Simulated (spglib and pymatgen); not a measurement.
Space group P3m1 (No. 156); a = b = 3.1836 Å, c = 34.9537 Å, α = β = 90.00°, γ = 120.00°

| atom | site | symmetry | x | y | z |
|---|---|---|---|---|---|
| Mo | 1a | 3m. | 0.0000 | 0.0000 | 0.0940 |
| W | 1a | 3m. | 0.0000 | 0.0000 | 0.4695 |
| W | 1b | 3m. | 0.3333 | 0.6667 | 0.2818 |
| W | 1b | 3m. | 0.3333 | 0.6667 | 0.6575 |
| S | 1a | 3m. | 0.0000 | 0.0000 | 0.3264 |
| S | 1a | 3m. | 0.0000 | 0.0000 | 0.7022 |
| S | 1b | 3m. | 0.3333 | 0.6667 | 0.0497 |
| S | 1b | 3m. | 0.3333 | 0.6667 | 0.4249 |
| S | 1b | 3m. | 0.3333 | 0.6667 | 0.1384 |
| S | 1b | 3m. | 0.3333 | 0.6667 | 0.5142 |
| S | 1a | 3m. | 0.0000 | 0.0000 | 0.2372 |
| S | 1a | 3m. | 0.0000 | 0.0000 | 0.6129 |

Problem. Compute the powder pattern for Cu Kα radiation (λ = 1.54184 Å).

Solution. Simulated powder pattern, Cu Kα, λ = 1.54184 Å (kinematic, ideal powder, no thermal factors, no anomalous dispersion; the 30 strongest lines at most, above 1 %, up to 2θ = 90°):

| 2θ (°) | d (Å) | I/Imax (%) | hkl |
|---|---|---|---|
| 2.53 | 34.954 | 100 | (0001) |
| 5.06 | 17.477 | 7.9 | (0002) |
| 7.59 | 11.651 | 1.8 | (0003) |
| 12.66 | 6.991 | 13 | (0005) |
| 15.21 | 5.826 | 3.7 | (0006) |
| 32.47 | 2.757 | 2.1 | (1 0 -1 0) |
| 32.89 | 2.723 | 1.6 | (0 1 -1 2)+(1 0 -1 2) |
| 33.40 | 2.683 | 2.7 | (1 0 -1 3)+(0 1 -1 3) |
| 34.98 | 2.565 | 1.8 | (1 0 -1 5)+(0 1 -1 5) |
| 38.61 | 2.332 | 6.2 | (1 0 -1 8)+(0 1 -1 8) |
| 47.22 | 1.925 | 3.5 | (0 1 -1 13)+(1 0 -1 13) |
| 49.24 | 1.851 | 1.5 | (1 0 -1 14)+(0 1 -1 14) |
| 57.93 | 1.592 | 1.6 | (1 1 -2 0) |
| 59.56 | 1.552 | 1.5 | (1 1 -2 5) |
| 71.80 | 1.315 | 1.0 | (0 2 -2 8)+(2 0 -2 8) |

Structure: Materials Project mp-1027273, relaxed with DFT. (spglib and pymatgen; tolerance 0.01 Å.)
